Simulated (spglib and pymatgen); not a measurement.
Film: NdCd, Pm-3m (No. 221), a = b = c = 3.8446 Å, α = β = γ = 90.00°.

Substrate: ZnO, P6₃mc (No. 186), a = b = 3.2373 Å, c = 5.2221 Å, α = β = 90.00°, γ = 120.00°; face (100).

Task: Find a small coincidence cell for low-index faces of NdCd on ZnO (100), and its misfit.

Result: Several could match; the one computed here: lattice matching after Zur and McGill, cells up to 250 Å², about 3 % in length and 1 % in angle, strain as put on the film; geometry alone, chemistry at the interface ignored.

```json
[
 {"film face": "(001)", "film meshes": "11", "substrate meshes": "10", "area (Å²)": "169.1", "side 1 (Å)": "12.29", "side 2 (Å)": "14.26", "angle (°)": "74.7", "strain 1 (%)": "+1.1", "strain 2 (%)": "+2.9"},
 {"film face": "(110)", "film meshes": "11", "substrate meshes": "14", "area (Å²)": "236.7", "side 1 (Å)": "16.00", "side 2 (Å)": "16.64", "angle (°)": "62.8", "strain 1 (%)": "+0.9", "strain 2 (%)": "+2.0"},
 {"film face": "(111)", "film meshes": "8", "substrate meshes": "12", "area (Å²)": "202.9", "side 1 (Å)": "10.93", "side 2 (Å)": "19.26", "angle (°)": "74.4", "strain 1 (%)": "+0.6", "strain 2 (%)": "-1.7"},
 {"film face": "(211)", "film meshes": "none", "substrate meshes": "–", "area (Å²)": "–", "side 1 (Å)": "–", "side 2 (Å)": "–", "angle (°)": "–", "strain 1 (%)": "–", "strain 2 (%)": "–"}
]
```

ZnO: Structure: Materials Project mp-2133, relaxed with DFT.

Coordinates from mp-1059 of the Materials Project (computed, not measured). By spglib and pymatgen, symprec 0.01 Å.
